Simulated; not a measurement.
Input and output of a self-consistent single point for Ni3Ge (P4mm, 4 atoms in the cell) (unnamed code).

Method of the run: PBEsol, harder PAW files (source: dft) made with PBE (plane waves; the unnamed code).

The change in words: lattice scaled by 0.98; basis.ecutwfc: 420 eV → 1840 eV; hamiltonian.pseudopotentials: {kind: paw} (the program's default PAW files) → {kind: paw, source: dft}. Reference geometry:
```
CELL_PARAMETERS angstrom
      3.54092     0.00000     0.00000
      0.00000     3.54092     0.00000
      0.00000     0.00000     3.54092
ATOMIC_POSITIONS crystal
  Ni 0.50000 0.00000 0.50000
  Ni 0.01412 0.50000 0.50000
  Ni 0.50000 0.50000 0.00000
  Ge 0.00000 0.00000 0.00000
```

Reference input (self-consistent single point, DFT, PBEsol, plane waves, PAW files made with PBE): basis.ecutwfc = 420 eV; kpoints.mp_grid.grid = 9 9 9; hamiltonian.xc = pbesol; hamiltonian.pseudopotentials = {kind: paw} (the program's default PAW files); scf.occupations.method = gaussian; scf.occupations.width = 0.1 eV. This run's input differs from it in these lines:

Input for the unnamed code:
```diff
@@ -2,5 +2,5 @@
   lattice:
-    - [3.540921, 0.000000, 0.000000]
-    - [0.000000, 3.540921, 0.000000]
-    - [0.000000, 0.000000, 3.540921]
+    - [3.470103, 0.000000, 0.000000]
+    - [0.000000, 3.470103, 0.000000]
+    - [0.000000, 0.000000, 3.470103]
   atoms:
@@ -11,3 +11,3 @@
 basis:
-  ecutwfc: 420.0
+  ecutwfc: 1840.0
 kpoints:
@@ -16,3 +16,3 @@
   xc: pbesol
-  pseudopotentials: { paw: { folder: ./paw }, kind: paw }
+  pseudopotentials: { kind: paw, source: dft }
 scf:
```

The program printed (abridged):

```
SCF iter   1: F=—  HF=-21674.714829 eV  |F-HF|=—  |Δ(HF+E_count)|=         —  Δρ=8.82e-2  dr2=4.60e0  ethr=3.10e-3  ⟨swp⟩=5.9  Hψ=11216  notcnv=0  defer=6
all-band conjugate gradients solve this SCF's bands
preconditioner: auto → Kerker (q_TF=auto, 2.959 Å⁻¹)
SCF iter   2: F=—  HF=-21674.005411 eV  |F-HF|=—  |Δ(HF+E_count)|=   7.09e-1  Δρ=4.30e-2  dr2=1.38e0  ethr=3.10e-3  ⟨swp⟩=3.3  Hψ=4754  notcnv=0  defer=147
   [... lines left out ...]
SCF iter   6: F=—  HF=-21673.550952 eV  |F-HF|=—  |Δ(HF+E_count)|=   3.07e-4  Δρ=2.96e-4  dr2=3.35e-5  ethr=1.46e-6  ⟨swp⟩=2.1  Hψ=4634  notcnv=0  defer=139
SCF iter   7: F=—  HF=-21673.550552 eV  |F-HF|=—  |Δ(HF+E_count)|=   4.00e-4  Δρ=8.11e-5  dr2=2.63e-6  ethr=4.93e-8  ⟨swp⟩=2.8  Hψ=5083  notcnv=0  defer=139
SCF iter   8: F=—  HF=-21673.550551 eV  |F-HF|=—  |Δ(HF+E_count)|=   1.04e-6  Δρ=2.51e-5  dr2=1.70e-7  ethr=3.87e-9  ⟨swp⟩=2.4  Hψ=5068  notcnv=0  defer=139
SCF iter   9: F=-21673.550551 eV  HF=-21673.550551 eV  |F-HF|=1.66e-9  |Δ(HF+E_count)|=   8.43e-8  Δρ=3.37e-6  dr2=2.88e-9  ethr=1.47e-10  ⟨swp⟩=14.6  Hψ=19530  notcnv=0
SCF 1 converged in 9 iterations: F = -21673.550551 eV  dr2 = 2.88e-9
Free energy (F): -21673.550551 eV
Internal energy: -21673.540645 eV  (E = F + TS)
E sigma→0 (E₀):  -21673.545598 eV
Entropy (-TS):   -0.009906 eV (-2.477 meV/atom)
Fermi energy:    20.905232 eV
--- Forces (eV/Å), atoms counted from 1 ---
  atom   1  Ni     0.33763926     0.00000000     0.00000000
  atom   2  Ni    -0.62246732    -0.00000000     0.00000000
  atom   3  Ni     0.33763926     0.00000000     0.00000000
  atom   4  Ge    -0.05280749     0.00000000     0.00000000
--- Stress (GPa, compression-positive) ---
       11.766984       0.000000       0.000000
        0.000000      11.726418       0.000000
        0.000000       0.000000      11.726418
  P = ⅓ Tr σ = 11.7399 GPa (117.399 kbar)
  The stress holds the Pulay correction. Without it, at fixed plane waves, as pw.x and ABINIT print it: P = 11.7361 GPa
```

The run converged in 9 iterations. Against the reference run the pressure goes from -2.64 to 11.74 GPa and the largest force goes from 0.501 to 0.622 eV/Å.

The starting cell comes from a database of computed structures (which also holds hypothetical and non-ambient phases and stackings), without a prior relaxation at this level. Its lattice was rescaled by up to half a per cent. One atom was moved a little off its site on purpose. For this run, on top of that: lattice scaled by 0.98. Spin polarisation is off. The unnamed code's pressure includes its estimate of the finite-basis (Pulay) stress.

Cost on one core of a shared machine: roughly 80 s.
